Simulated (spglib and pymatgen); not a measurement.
# MgGaCu in Amm2

Space group Amm2 (No. 38); a = 8.204 Å, b = 5.151 Å, c = 8.772 Å, α = 90.00°, β = 90.00°, γ = 90.00°

```csv
atom,site,symmetry,x,y,z
Mg,4c,.m.,0.3205,0.0000,0.6683
Mg,4c,.m.,0.2028,0.0000,0.3374
Ga,2b,mm2,0.5000,0.5000,0.6624
Ga,4d,m..,0.0000,0.2514,0.0857
Ga,2a,mm2,0.0000,0.0000,0.8323
Cu,4c,.m.,0.2490,0.0000,0.9994
Cu,4e,m..,0.5000,0.2473,0.4119
```

Q: Generate every atomic position in the conventional cell.

A: 24 atoms, in fractional coordinates:

```csv
atom,x,y,z
Mg,0.3205,0.0000,0.6683
Mg,0.3205,0.5000,0.1683
Mg,0.6795,0.0000,0.6683
Mg,0.6795,0.5000,0.1683
Mg,0.2028,0.0000,0.3374
Mg,0.2028,0.5000,0.8374
Mg,0.7972,0.0000,0.3374
Mg,0.7972,0.5000,0.8374
Ga,0.5000,0.0000,0.1624
Ga,0.5000,0.5000,0.6624
Ga,0.0000,0.2486,0.5857
Ga,0.0000,0.2514,0.0857
Ga,0.0000,0.7486,0.0857
Ga,0.0000,0.7514,0.5857
Ga,0.0000,0.0000,0.8323
Ga,0.0000,0.5000,0.3323
Cu,0.2490,0.0000,0.9994
Cu,0.2490,0.5000,0.4994
Cu,0.7510,0.0000,0.9994
Cu,0.7510,0.5000,0.4994
Cu,0.5000,0.2473,0.4119
Cu,0.5000,0.2527,0.9119
Cu,0.5000,0.7473,0.9119
Cu,0.5000,0.7527,0.4119
```

Structure: Materials Project mp-1222023, relaxed with DFT. Worked out with spglib and pymatgen to 0.01 Å.
